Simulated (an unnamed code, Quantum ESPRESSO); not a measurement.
# 1T-PbTe2, 1 layer: biaxial strain by an ASE script, part 2 of 2

Aim: band edges, gap and stiffness of 1T-PbTe2, 1 layer under biaxial strain.

Quantum ESPRESSO 7.5; plane-wave DFT, PBE, GBRV ultrasoft pseudopotentials; geometry by the unnamed code with PAW datasets.

So far: Starting point; Geometry from the unnamed code.

**3. The script**

Under ESM bc1 levels count from the vacuum, or from the mean of the two vacuum levels where the sheet has a dipole, so band edges at unlike strains can be compared.

Level of this step: plane-wave DFT, PBE, GBRV ultrasoft pseudopotentials (Quantum ESPRESSO 7.5).

File run.py:

```python
import json
import numpy as np
from ase import Atoms
from ase.calculators.espresso import Espresso, EspressoProfile

profile = EspressoProfile(command='mpirun -n 2 pw.x -nk 2', pseudo_dir='../pseudo')
pseudopotentials = {'Pb': 'pb_pbe_v1.uspp.F.UPF', 'Te': 'te_pbe_v1.uspp.F.UPF'}
system = {'ecutwfc': 40, 'ecutrho': 200, 'occupations': 'smearing', 'smearing': 'fd', 'degauss': 0.002}


def calculator(name, kpts, **extra):
    data = dict(control=dict(tprnfor=True, verbosity='high', disk_io='none'),
                system=system | extra,
                electrons=dict(conv_thr=1e-09, mixing_beta=0.4, mixing_mode='plain',
                               electron_maxstep=100))
    return Espresso(profile=profile, directory=name, pseudopotentials=pseudopotentials, kpts=kpts, input_data=data)


def centre(atoms):
    z = atoms.positions[:, 2]
    atoms.positions[:, 2] -= (z.max() + z.min()) / 2  # ESM wants the slab about z = 0
    return atoms

sheet = Atoms(
    ['Te', 'Pb', 'Te'],
    scaled_positions=[
        [0.6666666667, 0.3333333333, 0.3931764831],
        [0.0000000000, 0.0000000000, 0.5000000008],
        [0.3333333333, 0.6666666667, 0.6068235161]],
    cell=[
        [4.182562093179, 0.000000000000, 0.000000000000],
        [-2.091281046589, 3.622205025599, 0.000000000000],
        [0.000000000000, 0.000000000000, 18.072770193900]],
    pbc=True)

rows = []
for strain in [-0.03, -0.015, 0.0, 0.015, 0.03]:
    atoms = sheet.copy()
    atoms.set_cell(sheet.cell.array * [[1 + strain], [1 + strain], [1]], scale_atoms=True)
    atoms = centre(atoms)
    atoms.calc = calculator(f's{strain:+.3f}', (12, 12, 1), assume_isolated='esm', esm_bc='bc1', nbnd=17)
    energy = atoms.get_potential_energy()
    levels = np.array([atoms.calc.get_eigenvalues(kpt=i) for i in range(len(atoms.calc.get_ibz_k_points()))])
    top, bottom = levels[:, 12].max(), levels[:, 13].min()
    direct = (levels[:, 13] - levels[:, 12]).min()
    rows.append([strain, energy, top, bottom, direct])
    print(f'strain {strain:+.3f}: E = {energy:.5f} eV, valence top {top:.3f}, conduction bottom {bottom:.3f}, '
          f'gap {bottom - top:.3f}, least direct gap {direct:.3f} eV')

x, energy, top, bottom, direct = np.array(rows).T
area = np.linalg.norm(np.cross(*sheet.cell[:2]))
stiffness = np.polyfit(x, energy, 2)[0] / area * 16.0218  # C11 + C12, heights clamped
print(f'valence and conduction edges move by {np.polyfit(x, top, 1)[0]:.2f} and {np.polyfit(x, bottom, 1)[0]:.2f} eV per unit biaxial strain')
print(f'C11 + C12 with clamped heights: {stiffness:.1f} N/m')
json.dump(dict(rows=rows, stiffness=stiffness), open('result.json', 'w'))
```

Launch:

```bash
OMP_NUM_THREADS=1 python run.py
```

The program printed:

```text
strain -0.030: E = -2954.14305 eV, valence top -4.733, conduction bottom -5.347, gap -0.615, least direct gap 0.070 eV
strain -0.015: E = -2954.18120 eV, valence top -4.876, conduction bottom -5.425, gap -0.549, least direct gap 0.055 eV
strain +0.000: E = -2954.19239 eV, valence top -5.008, conduction bottom -5.497, gap -0.489, least direct gap 0.037 eV
strain +0.015: E = -2954.17956 eV, valence top -5.130, conduction bottom -5.564, gap -0.434, least direct gap 0.018 eV
strain +0.030: E = -2954.14555 eV, valence top -5.237, conduction bottom -5.624, gap -0.388, least direct gap 0.000 eV
valence and conduction edges move by -8.42 and -4.62 eV per unit biaxial strain
C11 + C12 with clamped heights: 56.5 N/m
```

The input that ASE wrote for the first run, and its log:

```
&CONTROL
   verbosity        = 'high'
   tprnfor          = .true.
   disk_io          = 'none'
   pseudo_dir       = '../pseudo'
/
&SYSTEM
   nbnd             = 17
   ecutwfc          = 40
   ecutrho          = 200
   occupations      = 'smearing'
   degauss          = 0.002
   smearing         = 'fd'
   assume_isolated  = 'esm'
   esm_bc           = 'bc1'
   ntyp             = 2
   nat              = 3
   ibrav            = 0
/
&ELECTRONS
   electron_maxstep = 100
   conv_thr         = 1e-09
   mixing_mode      = 'plain'
   mixing_beta      = 0.4
/
&IONS
/
&CELL
/
&FCP
/
&RISM
/
ATOMIC_SPECIES
Te 127.6 te_pbe_v1.uspp.F.UPF
Pb 207.2 pb_pbe_v1.uspp.F.UPF

K_POINTS automatic
12 12 1  0 0 0

CELL_PARAMETERS angstrom
4.05708523038363 0.00000000000000 0.00000000000000
-2.02854261519133 3.51353887483103 0.00000000000000
0.00000000000000 0.00000000000000 18.07277019390000

ATOMIC_POSITIONS angstrom
Te 2.0285426154 1.1711796248 -1.9305968650  
Pb 0.0000000000 0.0000000000 0.0000000217  
Te -0.0000000002 2.3423592500 1.9305968650
```

```text
Program PWSCF v.7.5 starts
[citation notice left out]

     Parallel version (MPI & OpenMP), running on       2 processor cores
     Number of MPI processes:                 2
     Threads/MPI process:                     1

     MPI processes distributed on     1 nodes
[... 1 line left out ...]

Warning: card &CELL ignored
Warning: card &FCP ignored
Warning: card &RISM ignored

     Current dimensions of program PWSCF are:
     Max number of different atomic species (ntypx) = 10
     Max number of k-points (npk) =  40000
     Max angular momentum in pseudopotentials (lmaxx) =  4
     Message from routine setup:
     using ibrav=0 with symmetry is DISCOURAGED, use correct ibrav instead

     K-points division:     npool     =       2
     Subspace diagonalization in iterative solution of the eigenvalue problem:
     a serial algorithm will be used

     G-vector sticks info
     --------------------
     sticks:   dense  smooth     PW     G-vecs:    dense   smooth      PW
     Sum         817     649    199                83013    59477    9585

     Using Slab Decomposition

     bravais-lattice index     =            0
     lattice parameter (alat)  =       7.6668  a.u.
     unit-cell volume          =    1738.5221 (a.u.)^3
     number of atoms/cell      =            3
     number of atomic types    =            2
     number of electrons       =        26.00
     number of Kohn-Sham states=           17
     kinetic-energy cutoff     =      40.0000  Ry
     charge density cutoff     =     200.0000  Ry
     scf convergence threshold =      1.0E-09
     mixing beta               =       0.4000
     number of iterations used =            8  plain     mixing
     Exchange-correlation= SLA  PW   PBE  PBE
                           (   1   4   3   4   0   0   0)

     Effective Screening Medium Method
     =================================
     Boundary Conditions: Vacuum-Slab-Vacuum
     total charge in unit cell        =   0.0000
     grid points for fit at edges     =        4

[... 10 lines left out ...]
     PseudoPot. # 1 for Te read from file:
     ../pseudo/te_pbe_v1.uspp.F.UPF
     Pseudo is Ultrasoft + core correction, Zval =  6.0
     Generated by new atomic code, or converted to UPF format
     Using radial grid of  891 points,  5 beta functions with:
                l(1) =   0
                l(2) =   0
                l(3) =   1
                l(4) =   1
                l(5) =   2
     Q(r) pseudized with  6 coefficients,  rinner =    1.800   1.800   1.800
                                                       1.800   1.800

     PseudoPot. # 2 for Pb read from file:
     ../pseudo/pb_pbe_v1.uspp.F.UPF
     Pseudo is Ultrasoft + core correction, Zval = 14.0
     Generated by new atomic code, or converted to UPF format
     Using radial grid of  899 points,  6 beta functions with:
                l(1) =   0
                l(2) =   0
                l(3) =   1
[... 540 lines left out ...]

          k = 0.0000 0.0000 0.0000 (  7479 PWs)   bands (ev):

   -21.8073 -21.8073 -21.7642 -21.7440 -21.7440 -17.4277 -16.0632 -11.9891
    -7.0112  -5.2070  -5.2070  -4.7327  -4.7326  -4.6625  -1.9635  -1.3206
    -1.3206

     occupation numbers
     1.0000   1.0000   1.0000   1.0000   1.0000   1.0000   1.0000   1.0000
     1.0000   0.7644   0.7644   0.0000   0.0000   0.0000   0.0000   0.0000
     0.0000

[... 144 lines left out ...]

     the Fermi energy is    -5.1749 ev

!    total energy              =    -217.12552846 Ry
     estimated scf accuracy    <          7.3E-10 Ry
     smearing contrib. (-TS)   =      -0.00059505 Ry
     internal energy E=F+TS    =    -217.12493341 Ry

     The total energy is F=E-TS. E is the sum of the following terms:
     one-electron contribution =     477.87609836 Ry
     hartree contribution      =    -235.45223594 Ry
     xc contribution           =     -92.23313655 Ry
     ewald contribution        =    -367.31565928 Ry

     convergence has been achieved in  20 iterations

     negative rho (up, down):  1.732E-02 0.000E+00

     Forces acting on atoms (cartesian axes, Ry/au):

     atom    1 type  1   force =    -0.00000000    0.00000000   -0.01062385
     atom    2 type  2   force =     0.00000000   -0.00000000    0.00000000
     atom    3 type  1   force =     0.00000000    0.00000000    0.01062385
     The non-local contrib.  to forces
     atom    1 type  1   force =     0.00000000    0.00000000   -0.06048039
     atom    2 type  2   force =     0.00000000    0.00000000    0.00000000
     atom    3 type  1   force =     0.00000000   -0.00000000    0.06048039
     The ionic contribution  to forces
     atom    1 type  1   force =    -0.00000000    0.00000000  -27.86997366
     atom    2 type  2   force =     0.00000000   -0.00000000    0.00000012
     atom    3 type  1   force =     0.00000000   -0.00000000   27.86997354
     The local contribution  to forces
     atom    1 type  1   force =    -0.00000000    0.00000000   27.93591792
     atom    2 type  2   force =     0.00000000    0.00000000   -0.00001601
     atom    3 type  1   force =     0.00000000   -0.00000000  -27.93592895
     The core correction contribution to forces
     atom    1 type  1   force =     0.00000000   -0.00000000   -0.01605511
     atom    2 type  2   force =     0.00000000    0.00000000   -0.00000009
     atom    3 type  1   force =    -0.00000000    0.00000000    0.01605511
     The Hubbard contrib.    to forces
     atom    1 type  1   force =     0.00000000    0.00000000    0.00000000
     atom    2 type  2   force =     0.00000000    0.00000000    0.00000000
     atom    3 type  1   force =     0.00000000    0.00000000    0.00000000
     The SCF correction term to forces
     atom    1 type  1   force =    -0.00000000   -0.00000000   -0.00003818
     atom    2 type  2   force =     0.00000000    0.00000000   -0.00000000
     atom    3 type  1   force =    -0.00000000    0.00000000    0.00003818

     Total force =     0.015024     Total SCF correction =     0.000054
     Message from routine punch:
     Nothing written, as per user request (disk_io='none')

[... 1 line left out ...]

[... 1 line left out ...]

[... 1 line left out ...]

[... 3 lines left out ...]

[... 1 line left out ...]

[... 2 lines left out ...]

[... 1 line left out ...]

[... 1 line left out ...]

=------------------------------------------------------------------------------=
   JOB DONE.
=------------------------------------------------------------------------------=
```

Read from the output:

- biaxial stiffness: 56.52 N/m

Table of band edge from the vacuum level by biaxial strain:

```
biaxial strain (%)  valence top (eV)  conduction bottom (eV)
             -3.00             -4.73                   -5.35
             -1.50             -4.88                   -5.42
              0.00             -5.01                   -5.50
              1.50             -5.13                   -5.56
              3.00             -5.24                   -5.62
```

Table of gap by biaxial strain:

```
biaxial strain (%)  on the mesh (eV)  least direct (eV)
             -3.00            -0.615             0.0701
             -1.50            -0.549              0.055
              0.00            -0.489             0.0373
              1.50            -0.434              0.018
              3.00            -0.388                  0
```

Energy over the lowest against biaxial strain:

```
biaxial strain (%)  energy over the lowest (meV)
             -3.00                          49.3
             -1.50                          11.2
              0.00                             0
              1.50                          12.8
              3.00                          46.8
```

**4. Running the series: RPBE, GBRV ultrasoft**

Level of this step: plane-wave DFT, RPBE, GBRV ultrasoft pseudopotentials made under PBE (Quantum ESPRESSO 7.5). input_dft overrides the functional of the files.

run.py is the input of step 3 with these lines changed:

```diff
@@ -7,3 +7,3 @@
 pseudopotentials = {'Pb': 'pb_pbe_v1.uspp.F.UPF', 'Te': 'te_pbe_v1.uspp.F.UPF'}
-system = {'ecutwfc': 40, 'ecutrho': 200, 'occupations': 'smearing', 'smearing': 'fd', 'degauss': 0.002}
+system = {'ecutwfc': 40, 'ecutrho': 200, 'input_dft': 'rpbe', 'occupations': 'smearing', 'smearing': 'fd', 'degauss': 0.002}
```

Launch:

```bash
OMP_NUM_THREADS=1 python run.py
```

The program printed:

```text
strain -0.030: E = -2955.99755 eV, valence top -4.655, conduction bottom -5.263, gap -0.608, least direct gap 0.065 eV
strain -0.015: E = -2956.06279 eV, valence top -4.800, conduction bottom -5.343, gap -0.543, least direct gap 0.043 eV
strain +0.000: E = -2956.10057 eV, valence top -4.934, conduction bottom -5.417, gap -0.483, least direct gap 0.026 eV
strain +0.015: E = -2956.11380 eV, valence top -5.057, conduction bottom -5.485, gap -0.428, least direct gap 0.012 eV
strain +0.030: E = -2956.10541 eV, valence top -5.164, conduction bottom -5.546, gap -0.382, least direct gap 0.001 eV
valence and conduction edges move by -8.51 and -4.72 eV per unit biaxial strain
C11 + C12 with clamped heights: 57.7 N/m
```

Numbers from this step:

| Item | Value |
| --- | --- |
| biaxial stiffness | 57.69 N/m |

Band edge from the vacuum level against biaxial strain:

```
biaxial strain (%)  valence top (eV)  conduction bottom (eV)
             -3.00             -4.66                   -5.26
             -1.50             -4.80                   -5.34
              0.00             -4.93                   -5.42
              1.50             -5.06                   -5.48
              3.00             -5.16                   -5.55
```

The gap by biaxial strain:

```
biaxial strain (%)  on the mesh (eV)  least direct (eV)
             -3.00            -0.608             0.0648
             -1.50            -0.543             0.0434
              0.00            -0.483             0.0257
              1.50            -0.428             0.0117
              3.00            -0.382              0.001
```

Table of energy over the lowest by biaxial strain:

```
biaxial strain (%)  energy over the lowest (meV)
             -3.00                           116
             -1.50                          51.0
              0.00                          13.2
              1.50                             0
              3.00                          8.39
```

**5. By hand**

Under equal strain ε in the plane, E = A (C11 + C12) ε². From the points at ±1.5 %: d²E/dε² = (11.20 + 12.84 − 2 × 0.00) meV / 0.015² = 107 eV, and 107/(2 × 15.150 Å²) × 16.02 = 56 N/m.

**6. What came out**

- C11 + C12, heights clamped, PBE, GBRV ultrasoft: 57 N/m
- C11 + C12, heights clamped, RPBE, GBRV ultrasoft (made under PBE): 58 N/m

In words: The sheet's biaxial stiffness comes to 57 N/m (PBE, GBRV ultrasoft). The bands overlap at every strain: the sheet is a metal, and edges by band count are no gaps. Heights are clamped under strain, which makes a sheet with several atomic planes too stiff. Zero strain is the PBE cell; under RPBE the energy is lowest near +1.6 %, so its stiffness is taken away from its own minimum. Semilocal gaps are too small. Spin-orbit coupling is left out; depending on the atoms that carry the levels of interest, it can split and shift them by tenths of an eV to an eV or more.

[Logs are printed without paths, hosts, clocks, repeated set-up lines and the standing remarks that a program may print on its own settings, such as how far it seeks lower states.]

[Hosts, paths, dates, database ids (printed as entryN), source tags and the programs' standing remarks are cut or masked in the printed files.]

[Maps of the electrostatic potential energy from the unnamed code leave out the sawtooth potential of an applied field or a dipole correction, so their vacuum need not be flat; planar profiles and work functions include it.]
